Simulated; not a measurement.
# Se on Pt(111): change of the work function, part 3 of 4

Wanted: Δφ(θ) for Se/Pt(111), starting from the fcc site.

Plane-wave DFT, PBE, built-in PAW.

So far, work function, upper face (eV): step 2 (the clean slab) 5.70; step 3 (37 atoms, coverage 0.111 ML, cell 3x3) 5.16.

## (4) The covered slab, k-mesh 6×6×1, coverage 0.25 ML

System of this step: Se/Pt(111). The cell holds 17 atoms: 16 Pt and 1 Se. Cell: a = 5.544 Å, b = 5.544 Å, c = 27.001 Å, α = 90.0°, β = 90.0°, γ = 60.0°. Vacuum lies along c.

Another coverage, to see how the dipoles act on each other as their distance changes.

Contents of input.yaml:

```yaml
crystal:
  lattice:
    - [5.5437171645, 1.0e-10, 0.0]
    - [2.7718585822, 4.8009998959, 0.0]
    - [0.0, 0.0, 27.0011192726]
  atoms:
    - { symbol: Pt, position: [0.0, 0.0, 0.3333195157] }
    - { symbol: Pt, position: [0.1666666667, 0.1666666667, 0.4171387468] }
    - { symbol: Pt, position: [0.3333333333, 0.3333333333, 0.5025707421] }
    - { symbol: Pt, position: [0.0, 0.0, 0.5890679306] }
    - { symbol: Pt, position: [0.0, 0.5, 0.3333195157] }
    - { symbol: Pt, position: [0.1666666667, 0.6666666667, 0.4171387468] }
    - { symbol: Pt, position: [0.3333333333, 0.8333333333, 0.5025707421] }
    - { symbol: Pt, position: [0.0, 0.5, 0.5890679306] }
    - { symbol: Pt, position: [0.5, 0.0, 0.3333195157] }
    - { symbol: Pt, position: [0.6666666667, 0.1666666667, 0.4171387468] }
    - { symbol: Pt, position: [0.8333333333, 0.3333333333, 0.5025707421] }
    - { symbol: Pt, position: [0.5, 0.0, 0.5890679306] }
    - { symbol: Pt, position: [0.5, 0.5, 0.3333195157] }
    - { symbol: Pt, position: [0.6666666667, 0.6666666667, 0.4171387468] }
    - { symbol: Pt, position: [0.8333333333, 0.8333333333, 0.5025707421] }
    - { symbol: Pt, position: [0.5, 0.5, 0.5890679306] }
    - { symbol: Se, position: [0.1666666667, 0.1666666667, 0.6666804843] }
kpoints:
  mp_grid: { grid: [6, 6, 1] }
hamiltonian:
  xc: pbe
scf:
  occupations: { method: fermi_dirac, width: 0.1 }
  convergence: { dr2_threshold: 1.0e-08 }
efield:
  axis: 3
  dipole_correction: true
  ramp_position: 0.97
  ramp_width: 0.06
relax:
  f_tol: 0.02
  max_steps: 60
  constraints: [{ sites: [0, 1, 4, 5, 8, 9, 12, 13] }]
output:
  dos: { projected: true, e_range: [-8, 4] }
  write_potential: true
  write_density: true
  volumetric_format: npy
  elf: true
```

The run is started by

```bash
$ dft run input.yaml --threads 4 --pin off --max-ram 16384MiB --backend cpu --events-out ev --progress --plain --runs-dir out
```

Numbers of over 12 decimals in the logs are rounded to 6 here.

The log of the run:

```text
[...]
Crystal: 17 atoms, lattice volume = 718.645 Å³
Basis set: ecut = 420 eV, 14083 PW (Γ), exchange–correlation on 80×80×384 points (8 copies of the dense FFT grid, shifted against one another)
Bands: 183, of which v1, the nominal top of the filled ones, is band 152 counted from 1 (151 counted from 0)
Symmetry: 6 space group operations
[...]
k-points: 7 of 36 (time reversal used)
[...]
SCF iter   1: F=—  HF=-205834.273462 eV  |F-HF|=—  |Δ(HF+E_count)|=         —  Δρ=6.63e-3  dr2=3.20e0  ethr=1.77e-3  p=0.094 e·Å  D=2.37e-2 V/Å  ΔV_dip=-0.64 eV  dr2_dipole=8.28e-1  V_vac-E_F(+/−)=4.58/5.22 eV  ⟨swp⟩=7.3  Hψ=5256  notcnv=0  defer=80
[...]
SCF iter  13: F=-205834.245877 eV  HF=-205834.245877 eV  |F-HF|=1.80e-9  |Δ(HF+E_count)|=   2.31e-8  Δρ=6.82e-7  dr2=9.86e-9  ethr=3.29e-12  p=0.116 e·Å  D=2.92e-2 V/Å  ΔV_dip=-0.79 eV  dr2_dipole=8.23e-10  V_vac-E_F(+/−)=4.91/5.70 eV  ⟨swp⟩=15.7  Hψ=9252  notcnv=0
SCF 1 converged in 13 iterations: F = -205834.245877 eV  dr2 = 9.86e-9
[...]
relax step   1: F+E_penalty+E_count = -205834.24587661 eV  Δ(F+E_penalty+E_count) = +0.000e0 eV  max|allowed force component| = 2.462e0 eV/Å  Δτ_max = 0.0000 Å  (13 SCF iters, accepted)
[...]
SCF iter  12: F=-205834.744012 eV  HF=-205834.744012 eV  |F-HF|=7.74e-9  |Δ(HF+E_count)|=   6.27e-8  Δρ=5.49e-7  dr2=5.72e-9  ethr=3.29e-12  p=0.154 e·Å  D=3.88e-2 V/Å  ΔV_dip=-1.05 eV  dr2_dipole=3.12e-12  V_vac-E_F(+/−)=4.65/5.69 eV  ⟨swp⟩=15.1  Hψ=9153  notcnv=0
SCF 2 converged in 12 iterations: F = -205834.744012 eV  dr2 = 5.72e-9
[...]
relax step   2: F+E_penalty+E_count = -205834.74401180 eV  Δ(F+E_penalty+E_count) = -4.981e-1 eV  max|allowed force component| = 8.250e-1 eV/Å  Δτ_max = 0.1949 Å  (12 SCF iters, accepted)
SCF iter   1: F=—  HF=-205834.792732 eV  |F-HF|=—  |Δ(HF+E_count)|=         —  Δρ=3.06e-3  dr2=2.73e-1  ethr=1.07e-3  p=0.154 e·Å  D=3.88e-2 V/Å  ΔV_dip=-1.05 eV  dr2_dipole=9.76e-2  V_vac-E_F(+/−)=4.64/5.69 eV  ⟨swp⟩=4.1  Hψ=2582  notcnv=0  defer=92
[...]
SCF iter  11: F=-205834.784511 eV  HF=-205834.784511 eV  |F-HF|=2.19e-8  |Δ(HF+E_count)|=   5.45e-8  Δρ=5.46e-7  dr2=5.82e-9  ethr=3.29e-12  p=0.161 e·Å  D=4.05e-2 V/Å  ΔV_dip=-1.09 eV  dr2_dipole=8.84e-11  V_vac-E_F(+/−)=4.60/5.69 eV  ⟨swp⟩=14.4  Hψ=8893  notcnv=0
SCF 3 converged in 11 iterations: F = -205834.784511 eV  dr2 = 5.82e-9
relax step   3: F+E_penalty+E_count = -205834.78451122 eV  Δ(F+E_penalty+E_count) = -4.050e-2 eV  max|allowed force component| = 2.455e-1 eV/Å  Δτ_max = 0.0822 Å  (11 SCF iters, accepted)
[...]
relax step   4: F+E_penalty+E_count = -205834.78806348 eV  Δ(F+E_penalty+E_count) = -3.552e-3 eV  max|allowed force component| = 3.476e-2 eV/Å  Δτ_max = 0.0304 Å  (10 SCF iters, accepted)
SCF iter   1: F=—  HF=-205834.787625 eV  |F-HF|=—  |Δ(HF+E_count)|=         —  Δρ=5.41e-4  dr2=9.66e-4  ethr=7.66e-6  p=0.160 e·Å  D=4.04e-2 V/Å  ΔV_dip=-1.09 eV  dr2_dipole=7.62e-5  V_vac-E_F(+/−)=4.60/5.69 eV  ⟨swp⟩=2.3  Hψ=2259  notcnv=0  defer=91
[...]
SCF iter   8: F=-205834.788478 eV  HF=-205834.788478 eV  |F-HF|=1.78e-8  |Δ(HF+E_count)|=   4.28e-8  Δρ=7.39e-7  dr2=7.54e-9  ethr=3.29e-12  p=0.160 e·Å  D=4.03e-2 V/Å  ΔV_dip=-1.09 eV  dr2_dipole=6.50e-10  V_vac-E_F(+/−)=4.60/5.69 eV  ⟨swp⟩=11.3  Hψ=9705  notcnv=0
SCF 5 converged in 8 iterations: F = -205834.788478 eV  dr2 = 7.54e-9
relax step   5: F+E_penalty+E_count = -205834.78847832 eV  Δ(F+E_penalty+E_count) = -4.148e-4 eV  max|allowed force component| = 9.242e-3 eV/Å  Δτ_max = 0.0090 Å  (8 SCF iters, accepted)
[...]
SCF converged after 8 iterations
Free energy (F): -205834.788478 eV
[...]
Internal energy: -205833.941647 eV  (E = F + TS)
E sigma→0 (E₀):  -205834.365062 eV
Entropy (-TS):   -0.846832 eV (-49.814 meV/atom)
Fermi energy:    4.880726 eV
Dipole field:    D = 0.040317 V/Å  (p = 0.160117 e·Å, saw-weighted, corrected)
Work function:   Φ+ = 4.6020 eV   Φ− = 5.6906 eV
[...]
--- Forces (eV/Å), atoms counted from 1 ---
  atom   1  Pt     0.00565188     0.00326312    -0.46109710
  atom   2  Pt    -0.00000000     0.00000000     0.52120620
  atom   3  Pt     0.00148336     0.00085642    -0.00341358
  atom   4  Pt    -0.00188357    -0.00108748     0.00639360
  atom   5  Pt     0.00000000    -0.00652623    -0.46109710
  atom   6  Pt    -0.06337651     0.03659045     0.52040667
  atom   7  Pt     0.00000000    -0.00171284    -0.00341358
  atom   8  Pt    -0.00000000     0.00217496     0.00639360
  atom   9  Pt    -0.00565188     0.00326312    -0.46109710
  atom  10  Pt     0.00000000    -0.07318089     0.52040667
  atom  11  Pt    -0.00148336     0.00085642    -0.00341358
  atom  12  Pt     0.00188357    -0.00108748     0.00639360
  atom  13  Pt    -0.00000000    -0.00000000    -0.70268168
  atom  14  Pt     0.06337651     0.03659045     0.52040667
  atom  15  Pt    -0.00000000     0.00000000    -0.00114460
  atom  16  Pt    -0.00000000     0.00000000    -0.00924152
  atom  17  Se     0.00000000     0.00000000     0.00498439
  max |Σ_I F_I| component: 8.43e-6 eV/Å
--- Band table (eV; the first three rows and the last of 7) ---
  k-point 0: bands = [... 148 lower, 5.0915, 5.1549, 5.1549, 5.2278, 5.2278, 5.2427, 5.4768, 5.4906, ... 27 higher]
  k-point 1: bands = [... 148 lower, 4.8436, 4.9300, 4.9437, 4.9748, 5.1046, 5.1119, 5.1931, 5.2798, ... 27 higher]
  k-point 2: bands = [... 148 lower, 4.4526, 4.6432, 4.7678, 4.7938, 4.8783, 4.8979, 5.1217, 5.1534, ... 27 higher]
  k-point 6: bands = [... 148 lower, 4.4269, 4.4642, 4.4750, 4.4752, 4.5211, 4.5300, 4.5640, 4.6091, ... 27 higher]
--- Relaxed structure (5 steps of the walk, 5 accepted, 0 SCFs on fresh bases) ---
  F+E_penalty+E_count = -205834.78847832 eV   max|allowed force component| = 9.242e-3 eV/Å
  atoms:
    - { symbol: Pt, position: [-1.795949010449182e-17, -1.795949010449182e-17, 0.3333195157] }
    - { symbol: Pt, position: [0.166667, 0.166667, 0.4171387468] }
    - { symbol: Pt, position: [0.332915, 0.332915, 0.502458] }
    - { symbol: Pt, position: [-0.00521063, -0.00521063, 0.591975] }
    - { symbol: Pt, position: [5.551115123125783e-17, 0.5, 0.3333195157] }
    - { symbol: Pt, position: [0.166667, 0.666667, 0.4171387468] }
    - { symbol: Pt, position: [0.332915, 0.834170, 0.502458] }
    - { symbol: Pt, position: [-0.00521063, 0.510421, 0.591975] }
    - { symbol: Pt, position: [0.5, -1.7959490104895715e-17, 0.3333195157] }
    - { symbol: Pt, position: [0.666667, 0.166667, 0.4171387468] }
    - { symbol: Pt, position: [0.834170, 0.332915, 0.502458] }
    - { symbol: Pt, position: [0.510421, -0.00521063, 0.591975] }
    - { symbol: Pt, position: [0.500000, 0.5, 0.3333195157] }
    - { symbol: Pt, position: [0.666667, 0.666667, 0.4171387468] }
    - { symbol: Pt, position: [0.833333, 0.833333, 0.506386] }
    - { symbol: Pt, position: [0.500000, 0.5, 0.587280] }
    - { symbol: Se, position: [0.166667, 0.166667, 0.657258] }
```

Elapsed: 2.7 min, on 4 threads of Arm Neoverse V1, shared host; peak memory 3.1 GiB; 11 min of CPU time.

Step by step:

```
step  energy less that of the first step (eV)  largest force component (eV/Å)
   1                                   0.0000                          2.4621
   2                                  -0.4981                          0.8250
   3                                  -0.5386                          0.2455
   4                                  -0.5422                          0.0348
   5                                  -0.5426                          0.0092
```

The run keeps the 6 symmetry operations that it works with, so distortions that break them were not tested.

The atoms that moved most (Å):

```
atom      dx      dy      dz  length
Se17   0.000   0.000  -0.254   0.254
Pt15   0.000   0.000   0.103   0.103
Pt12   0.043  -0.025   0.078   0.093
 Pt4  -0.043  -0.025   0.078   0.093
 Pt8   0.000   0.050   0.078   0.093
Pt16   0.000   0.000  -0.048   0.048
Pt11   0.003  -0.002  -0.003   0.005
 Pt3  -0.003  -0.002  -0.003   0.005
```

Final coordinates:

```cif
data_structure
_symmetry_space_group_name_H-M 'P 1'
_symmetry_Int_Tables_number 1
_cell_length_a 5.5437
_cell_length_b 5.5437
_cell_length_c 27.0011
_cell_angle_alpha 90.000
_cell_angle_beta 90.000
_cell_angle_gamma 60.000
_cell_volume 718.65
loop_
_atom_site_label
_atom_site_type_symbol
_atom_site_fract_x
_atom_site_fract_y
_atom_site_fract_z
_atom_site_occupancy
Pt1 Pt 0.00000 0.00000 0.33332 1
Pt2 Pt 0.16667 0.16667 0.41714 1
Pt3 Pt 0.33292 0.33292 0.50246 1
Pt4 Pt 0.99479 0.99479 0.59198 1
Pt5 Pt 0.00000 0.50000 0.33332 1
Pt6 Pt 0.16667 0.66667 0.41714 1
Pt7 Pt 0.33292 0.83417 0.50246 1
Pt8 Pt 0.99479 0.51042 0.59198 1
Pt9 Pt 0.50000 0.00000 0.33332 1
Pt10 Pt 0.66667 0.16667 0.41714 1
Pt11 Pt 0.83417 0.33292 0.50246 1
Pt12 Pt 0.51042 0.99479 0.59198 1
Pt13 Pt 0.50000 0.50000 0.33332 1
Pt14 Pt 0.66667 0.66667 0.41714 1
Pt15 Pt 0.83333 0.83333 0.50639 1
Pt16 Pt 0.50000 0.50000 0.58728 1
Se17 Se 0.16667 0.16667 0.65726 1
```

Numbers from this step:

- energy at zero smearing: -205834.3651 eV
- work function, upper face: 4.602 eV
- work function, lower face: 5.691 eV
- dipole along the normal: 0.1601 e·Å
- step between the vacuum levels: -1.089 eV

The density of states has structure finer than the step of the table below, so its rows give means over 0.25 eV, whole bins alone (the curve runs from -8 to 1.98 eV). Peaks (eV: height): -6.950: 51.5, -4.600: 58.2, -3.820: 47.6, -3.220: 52.7, -3.130: 46.5, -2.380: 51.3, -0.450: 63.2.

Density of states against energy, zero at the Fermi level; means over each step:

```
energy (eV)  density of states (states/eV a cell)
      -7.75                                  2.18
      -7.50                                  2.84
      -7.25                                  3.12
      -7.00                                  10.8
      -6.75                                  5.78
      -6.50                                  14.4
      -6.25                                  17.4
      -6.00                                  19.1
      -5.75                                  23.6
      -5.50                                  20.3
      -5.25                                  19.8
      -5.00                                  18.6
      -4.75                                  18.2
      -4.50                                  26.3
      -4.25                                  23.2
      -4.00                                  24.1
      -3.75                                  29.7
      -3.50                                  27.9
      -3.25                                  35.1
      -3.00                                  33.4
      -2.75                                  21.1
      -2.50                                  21.2
      -2.25                                  24.0
      -2.00                                  23.7
      -1.75                                  23.5
      -1.50                                  24.5
      -1.25                                  26.6
      -1.00                                  24.2
      -0.75                                  21.6
      -0.50                                  27.8
      -0.25                                  28.1
       0.00                                  27.4
       0.25                                  19.7
       0.50                                  11.2
       0.75                                  5.47
       1.00                                  5.10
       1.25                                  3.81
       1.50                                  4.74
       1.75                                  5.83
```

Projected DOS per atom over height of the atomic layer and energy from the Fermi level. Layers: Pt4 Pt4 Pt4 Pt4 Se from below.

Ten even steps from '_' (0.09 states/eV) to '@' (2.48 states/eV), each cell a mean:
```
________..
________..
..______..
::::::--==
##%%**==::
##++++==__
**++==++..
##==++**..
**--++++..
**====**..
##====++..
@@######..
++******..
--++**++--
====++++==
--==--**--
==**++--::
--**++==::
..====--..
__......__
__________
__________
```
Columns: height of the atomic layer (Å) from 9 to 17.7 (not evenly spaced); rows upwards: energy from the Fermi level (eV) from -7.96 to 1.95.

Valence density in the ca plane at fractional y = 0.167, with atoms of Pt and Se within 0.2 Å of it. It is the smooth field of the valence electrons, not physical close to the nuclei.

Ten steps, logarithmic in the rise over the least value, from '0' (0 e/Å³) to '9' (26 e/Å³), each cell a mean:
```
44321122111244321124432111100000000000000000
44311122111234321124431100000000000000000000
33211344321223211123321000000000000000000000
21112567631112111112211000000000000000000000
11113678742111110111110000000000000000000000
11113577641111110111110000000000000000000000
22212456421122211112221000000000000000000000
43211223211234321123331000000000000000000000
44321111111244421134432110000000000000000000
33211233211234321123322222100000000000000000
22212456521122211112222355310000000000000000
11113577642111110011122598521000000000000000
11113678742111110011123699621000000000000000
22112567631112111111122477420000000000000000
33211244321223211122322233210000000000000000
```
Columns run along c (16.0 Å, from fractional 0.33 to 0.92 of the cell), rows up along a (5.5 Å). Atoms in or near the plane, at fractional coordinates: Pt at (0.42, 0.17), Pt at (0.42, 0.67), Se at (0.66, 0.17).

ELF in the ca plane at fractional y = 0.167, with atoms of Pt and Se within 0.2 Å of it. It is the smooth field of the valence electrons, not physical close to the nuclei.

Values, 8 rows by 16 columns, each cell a mean:
```
0.40 0.24 0.27 0.23 0.38 0.31 0.28 0.38 0.37 0.50 0.28 0.03 0.00 0.00 0.00 0.00
0.29 0.27 0.48 0.31 0.28 0.26 0.23 0.30 0.21 0.08 0.03 0.00 0.00 0.00 0.00 0.00
0.26 0.31 0.66 0.39 0.25 0.19 0.18 0.28 0.16 0.02 0.00 0.00 0.00 0.00 0.00 0.00
0.29 0.27 0.50 0.32 0.27 0.25 0.23 0.30 0.20 0.07 0.02 0.00 0.00 0.00 0.00 0.00
0.40 0.24 0.27 0.23 0.38 0.31 0.28 0.38 0.36 0.48 0.26 0.03 0.00 0.00 0.00 0.00
0.29 0.27 0.48 0.31 0.29 0.25 0.22 0.28 0.60 0.78 0.63 0.11 0.00 0.00 0.00 0.00
0.26 0.31 0.66 0.40 0.25 0.19 0.15 0.27 0.46 0.60 0.75 0.16 0.01 0.00 0.00 0.00
0.29 0.27 0.50 0.32 0.27 0.24 0.21 0.28 0.60 0.77 0.65 0.12 0.00 0.00 0.00 0.00
```
Columns run along c (16.0 Å, from fractional 0.33 to 0.92 of the cell), rows up along a (5.5 Å). Atoms in or near the plane, at fractional coordinates: Pt at (0.42, 0.17), Pt at (0.42, 0.67), Se at (0.66, 0.17).

Electrostatic potential energy in the ca plane at fractional y = 0.167, with atoms of Pt and Se within 0.2 Å of it. With pseudopotentials it is smooth inside the atoms' cores, unlike the true potential.

Ten even steps from '0' (-47 eV) to '9' (10 eV), each cell a mean:
```
44689988899853579874468888999999999999999999
44689988899853579874468999999999999999999999
67888743689876789987689999999999999999999999
88997200168988899998899999999999999999999999
99996000048999999999999999999999999999999999
99997100048999999999999999999999999999999999
77898511379887899987789999999999999999999999
55789877899865689875578999999999999999999999
33689988999743579874468999999999999999999999
55789876789864689986678877899999999999999999
88898511378887899998887555689999999999999999
99997100048999999999986577579999999999999999
99996000048999999999986677679999999999999999
88897200168988899998887566579999999999999999
66888744689876789987778766799999999999999999
```
Columns run along c (16.0 Å, from fractional 0.33 to 0.92 of the cell; values clipped at the 3rd and 97th percentile), rows up along a (5.5 Å). Atoms in or near the plane, at fractional coordinates: Pt at (0.42, 0.17), Pt at (0.42, 0.67), Se at (0.66, 0.17).

The relaxation took 5 steps and lowered the energy by 0.54 eV; the largest force on the free atoms ends at 0.0092 eV/Å.

By hand: a sheet of dipoles makes a step −p/(ε₀A) in the electron's potential. With e/ε₀ = 180.95 V·Å, p = 0.1601 e·Å and A = 26.62 Å², that is −180.95 × (0.1601) / 26.62 = -1.089 eV, and the two vacuum levels of the run differ by -1.089 eV.

The covered face has 4.60 eV, -1.10 eV against the clean one; the bare back face has moved by +0.02 eV, a measure of how thin the slab is.

(Continued in part 4 of 4.)

[Logs are printed without paths, hosts, clocks, repeated set-up lines and the standing remarks that a program may print on its own settings, such as how far it seeks lower states.]

[Hosts, paths, dates, database ids (printed as entryN), source tags and the programs' standing remarks are cut or masked in the printed files.]

[Maps of the electrostatic potential energy from the program leave out the sawtooth potential of an applied field or a dipole correction, so their vacuum need not be flat; planar profiles and work functions include it.]
